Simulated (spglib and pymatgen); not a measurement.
```cif
data_Ba8Bi4
_chemical_formula_sum 'Ba8 Bi4'
_space_group_name_H-M_alt 'I4/mmm'
_space_group_IT_number 139
_space_group_name_Hall '-I 4 2'
_cell_length_a 5.35417
_cell_length_b 5.35417
_cell_length_c 19.32915
_cell_angle_alpha 90.000
_cell_angle_beta 90.000
_cell_angle_gamma 90.000
loop_
_atom_site_label
_atom_site_type_symbol
_atom_site_symmetry_multiplicity
_atom_site_Wyckoff_symbol
_atom_site_fract_x
_atom_site_fract_y
_atom_site_fract_z
_atom_site_occupancy
Ba1 Ba 4 c 0.00000 0.50000 0.00000 1
Ba2 Ba 4 e 0.00000 0.00000 0.32002 1
Bi1 Bi 4 e 0.00000 0.00000 0.13411 1
```

### Question
Decompose the zone-centre vibrations into irreducible representations and say which are IR or Raman active.

### Answer
Point group 4/mmm, 6 atoms in the primitive cell, 18 modes. Γ = 2A1g + 2Eg + 3A2u + B2u + 4Eu. Acoustic: A2u + Eu. IR active: 2A2u + 3Eu. Raman active: 2A1g + 2Eg. Silent: B2u. (Labels as in phonopy's character tables, standard setting.)

Structure: Materials Project mp-567872, relaxed with DFT. (spglib and pymatgen; tolerance 0.01 Å.)
